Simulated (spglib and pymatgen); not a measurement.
Consider the following.

```xyz
3
Lattice="3.8269 0.0000 0.0000 -1.9134 3.3142 0.0000 0.0000 0.0000 3.9063" Properties=species:S:1:pos:R:3 pbc="T T T"
Dy     0.0000     0.0000     0.0000
H      0.0000     2.2094     0.0000
Se     1.9134     1.1047     1.9532
```

**Question.** Find the space group, the conventional cell and the occupied Wyckoff positions.

**Answer.** Hexagonal, point group -6m2, Pearson symbol hP3; the primitive cell holds 3 atoms. Sites, in one of the equivalent choices of origin:

Space group P-6m2 (No. 187); a = b = 3.827 Å, c = 3.906 Å, α = β = 90.00°, γ = 120.00°

```tsv
atom	site	symmetry	x	y	z
Dy	1a	-6m2	0.0000	0.0000	0.0000
H	1c	-6m2	0.3333	0.6667	0.0000
Se	1f	-6m2	0.6667	0.3333	0.5000
```

Coordinates from mp-1207186 of the Materials Project (computed, not measured). Worked out with spglib and pymatgen to 0.01 Å.
